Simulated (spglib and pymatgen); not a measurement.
```cif
data_Ag4Ge2Hg2S8
_chemical_formula_sum 'Ag4 Ge2 Hg2 S8'
_space_group_name_H-M_alt 'Pc'
_space_group_IT_number 7
_space_group_name_Hall 'P -2yc'
_cell_length_a 6.71202
_cell_length_b 7.02116
_cell_length_c 10.55121
_cell_angle_alpha 90.000
_cell_angle_beta 129.388
_cell_angle_gamma 90.000
loop_
_space_group_symop_operation_xyz
  'x, y, z'
  'x, -y, z+1/2'
loop_
_atom_site_label
_atom_site_type_symbol
_atom_site_symmetry_multiplicity
_atom_site_Wyckoff_symbol
_atom_site_fract_x
_atom_site_fract_y
_atom_site_fract_z
_atom_site_occupancy
Ag1 Ag 2 a 0.78149 0.18822 0.75470 1
Ag2 Ag 2 a 0.54528 0.34729 0.00005 1
Ge1 Ge 2 a 0.04286 0.68230 0.00033 1
Hg1 Hg 2 a 0.27329 0.18875 0.24487 1
S1 S 2 a 0.15921 0.61854 0.49688 1
S2 S 2 a 0.37950 0.16904 0.73020 1
S3 S 2 a 0.91499 0.16641 0.26981 1
S4 S 2 a 0.70938 0.67852 0.00317 1
```

Question: How many optical modes are there at Γ, of which symmetry, and which show in IR and Raman spectra?

Answer: Point group m, 16 atoms in the primitive cell, 48 modes. Γ = 24A' + 24A''. Acoustic: 2A' + A''. IR active: 22A' + 23A''. Raman active: 22A' + 23A''. Silent: none. (Labels as in phonopy's character tables, standard setting.)

The structure is the DFT-relaxed one (GGA, GGA+U or r2SCAN) of Materials Project entry mp-1229141. By spglib and pymatgen, symprec 0.01 Å.
